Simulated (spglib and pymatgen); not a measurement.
Total pair distribution g(r) of the ideal crystal, all pairs weighted alike, broadened by a Gaussian of σ = 0.08 Å:

```
r (Å) | g(r)
      2.4 |  0.00
      2.5 |  0.02
      2.6 | ### 0.39
      2.7 | ############ 1.54
      2.8 | ########## 1.28
      2.9 | ## 0.31
      3.0 | ###### 0.76
      3.1 | ########## 1.34
      3.2 | #### 0.50
      3.3 | # 0.10
      3.4 | ######## 0.96
      3.5 | ############################# 3.68
      3.6 | ############################## 3.82
      3.7 | ###################### 2.80
      3.8 | ############## 1.79
      3.9 | ######### 1.15
      4.0 | ####### 0.83
      4.1 | ### 0.36
      4.2 | ### 0.43
      4.3 | ############ 1.52
      4.4 | ################## 2.33
      4.5 | ########## 1.26
      4.6 | ## 0.23
      4.7 | #### 0.45
      4.8 | ######### 1.11
      4.9 | ##### 0.59
      5.0 | # 0.07
      5.1 |  0.00
      5.2 |  0.06
      5.3 | ### 0.34
      5.4 | ### 0.40
      5.5 | # 0.16
      5.6 | ## 0.21
      5.7 | ## 0.21
      5.8 | ###### 0.80
      5.9 | ################# 2.14
      6.0 | #################### 2.60
```

Task: Pick the candidate that matches the pair distribution.
(A) K2Sn2O3, I2₁3 (No. 199), a = b = c = 8.3569 Å, α = β = γ = 90.00°
(B) K3Sn4Au, Pmmn, origin choice 1 (No. 59), a = 7.0507 Å, b = 12.5522 Å, c = 6.5851 Å, α = β = γ = 90.00°
(C) K2SnBr6, Fm-3m (No. 225), a = b = c = 10.6475 Å, α = β = γ = 90.00°
(D) KSn2Br5, I4/mcm (No. 140), a = b = 8.4102 Å, c = 14.7499 Å, α = β = γ = 90.00°

Result: D, KSn2Br5, I4/mcm (No. 140), a = b = 8.4102 Å, c = 14.7499 Å, α = β = γ = 90.00°

Other candidates: K3Sn4Au, DFT-relaxed, Materials Project mp-18500; K2SnBr6, DFT-relaxed, Materials Project mp-568333; K2Sn2O3, DFT-relaxed, Materials Project mp-8624.

Coordinates from mp-23541 of the Materials Project (computed, not measured). (spglib and pymatgen; tolerance 0.01 Å.)
